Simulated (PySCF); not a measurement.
Gas-phase reaction: Si2O2 + 4 SiH2 = 2 H3SiOH + 4 Si

Energies from PySCF, thermal terms from the rigid-rotor harmonic-oscillator model, ideal gas at 1 bar. † marks an energy on the PBE0/def2-TZVP geometry and frequencies; other levels use their own. MP2 and CCSD(T) freeze the core. Open shells (unrestricted): Si (multiplicity 3, electronic degeneracy 9); the rest are closed-shell singlets. Spin-orbit splitting is ignored; it lowers the true energy and changes the entropy of Si. Si2O2, H3SiOH: computed as isolated molecules; such fragments, hydroxides, amides, oligomers or adducts are transient or little studied in the gas. MP2 isn't extrapolated to the basis-set limit; its ΔH°(298 K) is 442.2 kJ in def2-SVP and 517.8 kJ in def2-TZVPP. CCSD(T) isn't extrapolated to the basis-set limit; its ΔH°(298 K) is 478.1 kJ in def2-SVP and 548.0 kJ in def2-TZVPP. The harmonic model lacks anharmonicity and excited electronic states, which grow with temperature; levels with a mode under 35 cm⁻¹ are left out. Internal rotation in H3SiOH is treated as a harmonic vibration of one conformer, which makes the entropy rough.

| level | ΔE electronic, kJ | ΔH°(298 K), kJ | ΔS°(298 K), J/K | ΔG°(2500 K), kJ |
|---|---|---|---|---|
| BLYP/def2-TZVP† | 557 | 611 | 90 | 341 |
| CCSD(T)/def2-SVP† | 424 | 478 | 90 | 208 |
| HF/def2-TZVP† | 177 | 231 | 90 | -39 |
| MP2/def2-TZVPP† | 464 | 518 | 90 | 248 |
| PBE/def2-SVP | 518 | 571 | 83 | 319 |
| PBE0/def2-TZVP | 484 | 538 | 90 | 268 |
| LDA/def2-TZVP† | 639 | 693 | 90 | 424 |
| ωB97M-V/def2-TZVP† | 599 | 653 | 90 | 383 |
| ωB97X-V/def2-TZVP† | 556 | 610 | 90 | 340 |
ΔH° is lowest at HF/def2-TZVP† and highest at LDA/def2-TZVP†. No reference value is set beside these.
